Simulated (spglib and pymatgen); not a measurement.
Space group Ibam (No. 72); a = 6.5409 Å, b = 11.0233 Å, c = 5.3493 Å, α = 90.00°, β = 90.00°, γ = 90.00°

| atom | site | symmetry | x | y | z |
|---|---|---|---|---|---|
| Sb | 8j | ..m | 0.2609 | 0.3457 | 0.0000 |
| Pt | 8j | ..m | 0.3720 | 0.1105 | 0.0000 |
| Pt | 4a | 222 | 0.0000 | 0.0000 | 0.2500 |

Question: List all atoms of the conventional cell.

Answer: 20 atoms, in fractional coordinates:

```csv
atom,x,y,z
Sb,0.2391,0.1543,0.5000
Sb,0.2391,0.8457,0.0000
Sb,0.2609,0.3457,0.0000
Sb,0.2609,0.6543,0.5000
Sb,0.7391,0.3457,0.5000
Sb,0.7391,0.6543,0.0000
Sb,0.7609,0.1543,0.0000
Sb,0.7609,0.8457,0.5000
Pt,0.1280,0.3895,0.5000
Pt,0.1280,0.6105,0.0000
Pt,0.3720,0.1105,0.0000
Pt,0.3720,0.8895,0.5000
Pt,0.6280,0.1105,0.5000
Pt,0.6280,0.8895,0.0000
Pt,0.8720,0.3895,0.0000
Pt,0.8720,0.6105,0.5000
Pt,0.0000,0.0000,0.2500
Pt,0.0000,0.0000,0.7500
Pt,0.5000,0.5000,0.2500
Pt,0.5000,0.5000,0.7500
```

The structure is the DFT-relaxed one (GGA, GGA+U or r2SCAN) of Materials Project entry mp-15659. Worked out with spglib and pymatgen to 0.01 Å.
